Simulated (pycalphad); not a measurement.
# Phase fractions of Al-40.92Sn (wt.%)

CALPHAD calculation (pycalphad, COST 507 light-alloy database (1999)), 1 atm. The database dates from 1999; later assessments differ in places, in temperatures and in the compounds included. Phase fractions are per mole of atoms.

```
T (K)  liquid    fcc  bct (Sn)
-----  ------  -----  --------
880     1.000      -         -
840     0.258  0.742         -
800     0.202  0.798         -
760     0.178  0.822         -
720     0.164  0.836         -
680     0.155  0.845         -
640     0.149  0.851         -
600     0.144  0.856         -
560     0.141  0.859         -
520     0.139  0.861         -
480         -  0.863     0.137
440         -  0.863     0.137
400         -  0.864     0.136
360         -  0.864     0.136
```
